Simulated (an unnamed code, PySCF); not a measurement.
C4H14AlN, charge -1, doublet, at the geometry of the source list (a state made from the parent by changing its charge; the spin is typed, not shown lowest) (in this run its highest filled SCF level lies above zero, so its values depend strongly on the basis, on diffuse functions most of all). Base run: PySCF with BLYP/STO-3G.

Geometry (Å):
```xyz
20

Al     1.5785    -0.2028     1.1674
H      1.3964    -1.7620     1.3248
H      2.8662     0.3218     0.4253
H      1.0326     0.7477     2.2954
C     -1.7307    -0.3270     1.1526
C     -1.0607    -0.6607    -0.1703
N      0.2048     0.0496    -0.3600
C      0.8628    -0.4659    -1.5524
C      0.0150     1.4846    -0.4835
H     -0.9847    -0.3695     1.9450
H     -2.1848     0.6599     1.1423
H     -2.5085    -1.0558     1.3619
H     -0.8235    -1.7274    -0.1761
H     -1.7382    -0.4508    -1.0118
H      1.0989    -1.5195    -1.3995
H      1.7986     0.0696    -1.7069
H      0.2307    -0.3588    -2.4412
H     -0.6167     1.7401    -1.3425
H     -0.4306     1.8740     0.4295
H      0.9940     1.9529    -0.5999
```
Charge -1, spin multiplicity 2.
Orbitals are unrestricted.
All else is at PySCF's defaults.

The same geometry, method and basis name were run in the unnamed code and PySCF, at each program's defaults and at the settings that a row names. The base is PySCF at its defaults. Differences at the defaults can come from grids, fitting, cores and function types together.

| code and settings | ΔE vs base (µEh) | basis functions | E (Eh) | SCF cycles |
|---|---|---|---|---|
| PySCF, defaults (exact integrals, its default grid, spherical functions) | 0.0 | 48 | -451.93289 | 14 |
| unnamed code, defaults (factorised integrals, its default grid, spherical functions) | -17.5 | 48 | -451.93291 | - |
| PySCF, density fitting with def2-universal-jkfit | -2503 | 48 | -451.93540 | 14 |
| PySCF, fine grid | -13.6 | 48 | -451.93291 | 14 |
| unnamed code, high accuracy | -15.3 | 48 | -451.93291 | - |

Open shells are given as the SCF converged; they aren't shown to be the lowest states, and a large step between rows can be another state.
